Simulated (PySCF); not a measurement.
Positional isomers: styrene silyl+vinyl. Isolated molecules, 0 K electronic values unless said otherwise. One relaxed conformer stands for each flexible species; it need not be the lowest. Strings in code marks are SMILES.

The S1–T1 gap (TDA) from two functionals at the same geometries (B3LYP-D3(BJ)/def2-SVP), both in PySCF: PBE-D3(BJ)/def2-TZVP and B3LYP-D3(BJ)/def2-TZVP. B3LYP has the VWN-RPA correlation part, as in Gaussian. Excitations are Tamm–Dancoff values on a coarser integration grid. The basis has no diffuse functions, so Rydberg states are missing or too high.

| species | PBE-D3(BJ)/def2-TZVP (eV) | B3LYP-D3(BJ)/def2-TZVP (eV) |
|---|---|---|
| `C=CC(=C)c1cccc([SiH3])c1` (C–C–C–C torsion 171°, C–C–C–C torsion 126°) | 1.12 | 1.69 |
| `[SiH3]c1c(C(C=C)=C)cccc1` (C–C–C–C torsion -176°, C–C–C–C torsion -110°) | 1.18 | 1.75 |
| `C(=C(\C=C)c1ccccc1)/[SiH3]` (C–C–C–C torsion -174°, C–C–C–C torsion -118°) | 1.23 | 1.75 |
| `C=C/C=C/c1cccc([SiH3])c1` (C–C–C–C torsion -180°, C–C–C–C torsion 1°) | 1.43 | 1.79 |

Over these rows, drawn at random from the members with no instability flagged (it was tested for open shells, ions and some series alone), PBE minus B3LYP-D3(BJ): mean -0.50 eV, from -0.56 eV to -0.36 eV.
